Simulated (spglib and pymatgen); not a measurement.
## TbCl2F in C2/c

Space group C2/c (No. 15); a = 8.871 Å, b = 5.804 Å, c = 6.817 Å, α = γ = 90.00°, β = 109.57°

| atom | site | symmetry | x | y | z |
|---|---|---|---|---|---|
| Tb | 4e | 2 | 0.0000 | 0.2317 | 0.7500 |
| Cl | 8f | 1 | 0.1896 | 0.4725 | 0.1069 |
| F | 4a | -1 | 0.0000 | 0.0000 | 0.0000 |

Problem. Do the factor-group analysis of the Γ-point phonons.

Solution. Point group 2/m, 8 atoms in the primitive cell, 24 modes. Γ = 4Ag + 5Bg + 7Au + 8Bu. Acoustic: Au + 2Bu. IR active: 6Au + 6Bu. Raman active: 4Ag + 5Bg. Silent: none. (Labels as in phonopy's character tables, standard setting.)

The structure is the DFT-relaxed one (GGA, GGA+U or r2SCAN) of Materials Project entry mp-560119. Worked out with spglib and pymatgen to 0.01 Å.
